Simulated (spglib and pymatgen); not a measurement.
Space group I4/mcm (No. 140); a = b = 11.507 Å, c = 14.340 Å, α = β = γ = 90.00°

```
atom  site  symmetry       x       y       z
----  ----  --------  ------  ------  ------
Ho     32m         1  0.0735  0.2074  0.1454
Ho      8h      m.2m  0.3232  0.1768  0.0000
Ho      8g      2.mm  0.0000  0.5000  0.1339
In      4c     4/m..  0.0000  0.0000  0.0000
Pt     16l       ..m  0.3284  0.1716  0.1917
Pt      8h      m.2m  0.1274  0.3726  0.0000
Pt      4a       422  0.0000  0.0000  0.2500
```

Primitive lattice vectors (Å):
```
-5.7534   5.7534   7.1701
 5.7534  -5.7534   7.1701
 5.7534   5.7534  -7.1701
```

Question: Compute the reciprocal basis b1, b2, b3 (a_i·b_j = 2π δ_ij).

Answer: rows in 1/Å:
```
0.0000  0.5460  0.4382
0.5460  0.0000  0.4382
0.5460  0.5460  0.0000
```

Zone volume 0.2613 Å⁻³.

Question: Reduce the Γ-centred 6×6×6 Monkhorst–Pack mesh by symmetry and time reversal: how many points are left?

Answer: 30 of 216.

Question: Which high-symmetry points and path would a band plot use?

Answer: This is not unique; one that fits is the path of Hinuma et al. (seekpath, lattice type tI2): Γ–X, X–P, P–N, N–Γ, Γ–M, M–S, S_0–Γ, X–R, G–M.

| point | k1 | k2 | k3 |
|---|---|---|---|
| Γ | 0.0000 | 0.0000 | 0.0000 |
| X | 0.0000 | 0.0000 | 0.5000 |
| P | 0.2500 | 0.2500 | 0.2500 |
| N | 0.0000 | 0.5000 | 0.0000 |
| M | 0.5000 | 0.5000 | -0.5000 |
| S | 0.4110 | 0.5890 | -0.4110 |
| S_0 | -0.4110 | 0.4110 | 0.4110 |
| R | -0.3219 | 0.3219 | 0.5000 |
| G | 0.5000 | 0.5000 | -0.3219 |

Coordinates from mp-31109 of the Materials Project (computed, not measured). Analysis: spglib and pymatgen, 0.01 Å.
